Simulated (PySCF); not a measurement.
Gas-phase reaction: Ge2O2 + 4 F2 = 2 GeF4 + O2

Method: PySCF energies plus ideal-gas RRHO corrections (1 bar). † marks an energy on the PBE0/def2-TZVP geometry and frequencies. MP2 freezes the core. Open shells (unrestricted): O2 (multiplicity 3); the rest are closed-shell singlets. Ge: all electrons, no relativistic terms. Ge2O2: computed as isolated molecules; such fragments, hydroxides, amides, oligomers or adducts are transient or little studied in the gas. MP2 isn't extrapolated to the basis-set limit; its ΔH°(298 K) is -2269.7 kJ in def2-SVP and -2265.8 kJ in def2-TZVPP. The harmonic model lacks anharmonicity and excited electronic states, which grow with temperature; levels with a mode under 35 cm⁻¹ are left out.

ΔH° and ΔS° at 298 K: BLYP/def2-TZVP† -1965 kJ, -294 J/K; M06-2X/def2-TZVP† -2279 kJ, -294 J/K; MP2/def2-SVP† -2270 kJ, -294 J/K; PBE0/def2-SVP† -2121 kJ, -294 J/K.

Problem. With the heat capacities included, give log10 K (1 bar) at 600, 1400, 1600, 1800, 2500 K from BLYP/def2-TZVP†, M06-2X/def2-TZVP†, MP2/def2-SVP†, PBE0/def2-SVP†.

Solution. 
| T (K) | BLYP/def2-TZVP† | M06-2X/def2-TZVP† | MP2/def2-SVP† | PBE0/def2-SVP† |
|---|---|---|---|---|
| 600 | 155.8 | 183.1 | 182.3 | 169.4 |
| 1400 | 58.5 | 70.2 | 69.9 | 64.3 |
| 1600 | 49.4 | 59.7 | 59.4 | 54.5 |
| 1800 | 42.4 | 51.5 | 51.3 | 46.9 |
| 2500 | 26.7 | 33.3 | 33.1 | 30.0 |
